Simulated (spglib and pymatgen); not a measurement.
Total pair distribution g(r) of the ideal crystal, all pairs weighted alike, broadened by a Gaussian of σ = 0.08 Å:

```
r (Å) | g(r)
      2.4 |  0.00
      2.5 | # 0.14
      2.6 | ########## 2.04
      2.7 | ############################## 6.40
      2.8 | #################### 4.22
      2.9 | ### 0.62
      3.0 | ### 0.73
      3.1 | ############### 3.19
      3.2 | ############## 2.99
      3.3 | ### 0.59
      3.4 |  0.02
      3.5 |  0.00
      3.6 |  0.00
      3.7 |  0.00
      3.8 |  0.00
      3.9 |  0.00
      4.0 |  0.00
      4.1 |  0.00
      4.2 |  0.03
      4.3 | ### 0.62
      4.4 | ############## 3.04
      4.5 | ############### 3.13
      4.6 | ### 0.68
      4.7 |  0.03
      4.8 |  0.00
      4.9 |  0.00
      5.0 | # 0.12
      5.1 | ######## 1.73
      5.2 | ######################### 5.28
      5.3 | ################# 3.63
      5.4 | ######## 1.78
      5.5 | ####### 1.42
      5.6 | # 0.31
      5.7 |  0.01
      5.8 |  0.00
      5.9 |  0.00
      6.0 |  0.00
```

Task: Which structure gives this pair distribution?
(A) ZnS, P6₃mc (No. 186), a = b = 3.8089 Å, c = 12.4526 Å, α = β = 90.00°, γ = 120.00°
(B) ZnAu, Pm-3m (No. 221), a = b = c = 3.1500 Å, α = β = γ = 90.00°
(C) ZnS, P3m1 (No. 156), a = b = 3.8051 Å, c = 24.9159 Å, α = β = 90.00°, γ = 120.00°
(D) ZnS, P3m1 (No. 156), a = b = 3.8063 Å, c = 24.9110 Å, α = β = 90.00°, γ = 120.00°

Result: B, ZnAu, Pm-3m (No. 221), a = b = c = 3.1500 Å, α = β = γ = 90.00°

Other candidates: ZnS, DFT-relaxed, Materials Project mp-556005; ZnS, DFT-relaxed, Materials Project mp-10281; ZnS, DFT-relaxed, Materials Project mp-556395.

Structure: Materials Project mp-1684, relaxed with DFT. Worked out with spglib and pymatgen to 0.01 Å.
